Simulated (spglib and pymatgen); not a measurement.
```cif
data_Ce6N12Ta4
_chemical_formula_sum 'Ce6 Ta4 N12'
_space_group_name_H-M_alt 'I4/mmm'
_space_group_IT_number 139
_space_group_name_Hall '-I 4 2'
_cell_length_a 4.02783
_cell_length_b 4.02783
_cell_length_c 19.80687
_cell_angle_alpha 90.000
_cell_angle_beta 90.000
_cell_angle_gamma 90.000
loop_
_atom_site_label
_atom_site_type_symbol
_atom_site_symmetry_multiplicity
_atom_site_Wyckoff_symbol
_atom_site_fract_x
_atom_site_fract_y
_atom_site_fract_z
_atom_site_occupancy
Ce1 Ce 2 a 0.00000 0.00000 0.00000 1
Ce2 Ce 4 e 0.00000 0.00000 0.18260 1
Ta1 Ta 4 e 0.00000 0.00000 0.40035 1
N1 N 8 g 0.00000 0.50000 0.08255 1
N2 N 4 e 0.00000 0.00000 0.30127 1
```

**Question.** Compute the powder pattern for Fe Kα radiation (λ = 1.93735 Å).

**Answer.** Simulated powder pattern, Fe Kα, λ = 1.93735 Å (kinematic, ideal powder, no thermal factors, no anomalous dispersion; the 30 strongest lines at most, above 1 %, up to 2θ = 90°):

```
2θ (°)  I/Imax (%)       hkl
------  ----------  --------
11.23          5.2     (002)
22.56          8.9     (004)
28.41          1.2     (101)
39.77           57     (110)
40.12          100     (105)
46.20          3.4     (114)
49.46          5.8     (107)
53.38          1.3     (116)
57.50           27     (200)
58.56          8.0  (0 0 10)
60.21          7.1     (109)
62.56          2.6     (204)
71.87          1.5  (0 0 12)
72.42           40     (215)
73.12           15  (1 1 10)
79.21          3.1     (217)
85.42          2.4  (1 1 12)
85.72          9.2     (220)
86.62           11  (2 0 10)
88.04          5.6     (219)
```

The structure is the DFT-relaxed one (GGA, GGA+U or r2SCAN) of Materials Project entry mp-867221. Analysis: spglib and pymatgen, 0.01 Å.
